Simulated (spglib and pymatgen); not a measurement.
An unreduced description of a crystal follows.

```
CELL_PARAMETERS angstrom
      1.19204    -0.82440     6.99780
      4.66888     3.46776   -10.11743
      6.26539     9.79811    -7.21095
ATOMIC_POSITIONS crystal
  Ce 0.78146 0.99021 0.05978
  Ce 0.28146 0.49021 0.55978
  Ce 0.78146 0.49021 0.05978
  Ce 0.28146 0.99021 0.55978
  Rh 0.06104 0.76979 0.28020
  Rh 0.53146 0.74021 0.80978
  Rh 0.50188 0.21063 0.83936
  Rh 0.03146 0.49021 0.30978
  Rh 0.34062 0.76979 0.55978
  Rh 0.78146 0.74021 0.05978
  Rh 0.06104 0.04937 0.28020
  Rh 0.78146 0.24021 0.05978
  Rh 0.50188 0.93105 0.83936
  Rh 0.53146 0.49021 0.80978
  Rh 0.22230 0.21063 0.55978
  Rh 0.03146 0.24021 0.30978
  Si 0.78146 0.49021 0.55978
```

Determine the space group and list the independent atoms.

Cubic, point group m-3m, Pearson symbol cI34; the primitive cell holds 17 atoms. Sites, in one of the equivalent choices of origin:

Space group Im-3m (No. 229); a = b = c = 8.2518 Å, α = β = γ = 90.00°

```json
[
 {"atom": "Ce", "site": "8c", "symmetry": ".-3m", "x": "0.2500", "y": "0.2500", "z": "0.2500"},
 {"atom": "Si", "site": "2a", "symmetry": "m-3m", "x": "0.0000", "y": "0.0000", "z": "0.0000"},
 {"atom": "Rh", "site": "12d", "symmetry": "-4m.2", "x": "0.0000", "y": "0.2500", "z": "0.5000"},
 {"atom": "Rh", "site": "12e", "symmetry": "4m.m", "x": "0.0000", "y": "0.0000", "z": "0.2796"}
]
```

Coordinates from mp-1190081 of the Materials Project (computed, not measured). Analysis: spglib and pymatgen, 0.01 Å.
